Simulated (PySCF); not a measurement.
Gas-phase reaction: 5 C3H4 (propyne) ⇌ C3H8 + 2 C6H6

Method: PySCF energies (xtb for GFN2) plus ideal-gas RRHO corrections (1 bar). Table values come from the NASA 1993 polynomials. † marks an energy on the PBE0/def2-TZVP geometry and frequencies; other levels use their own. MP2 and CCSD(T) freeze the core. All species are closed-shell singlets. MP2 isn't extrapolated to the basis-set limit. CCSD(T) isn't extrapolated to the basis-set limit.

```json
[
 {"level": "table", "ΔH°(298 K), kJ": "-861.5"},
 {"level": "CCSD(T)/def2-SVP†", "ΔH°(298 K), kJ": "-907.9"},
 {"level": "GFN2-xTB", "ΔH°(298 K), kJ": "-865.2"},
 {"level": "HF/def2-TZVP†", "ΔH°(298 K), kJ": "?"},
 {"level": "MP2/def2-SVP†", "ΔH°(298 K), kJ": "?"},
 {"level": "PBE/def2-SVP", "ΔH°(298 K), kJ": "-991.0"},
 {"level": "PBE/def2-TZVP†", "ΔH°(298 K), kJ": "-918.8"},
 {"level": "PBE0/def2-SVP†", "ΔH°(298 K), kJ": "-1033.5"},
 {"level": "LDA/def2-TZVP†", "ΔH°(298 K), kJ": "?"},
 {"level": "ωB97M-V/def2-TZVP†", "ΔH°(298 K), kJ": "?"},
 {"level": "ωB97X-V/def2-TZVP†", "ΔH°(298 K), kJ": "-928.0"}
]
```

Problem. Some entries are withheld; supply them.

Solution. 
- HF/def2-TZVP†, ΔH°(298 K), kJ: -803.6
- MP2/def2-SVP†, ΔH°(298 K), kJ: -934.1
- LDA/def2-TZVP†, ΔH°(298 K), kJ: -1076.4
- ωB97M-V/def2-TZVP†, ΔH°(298 K), kJ: -894.8
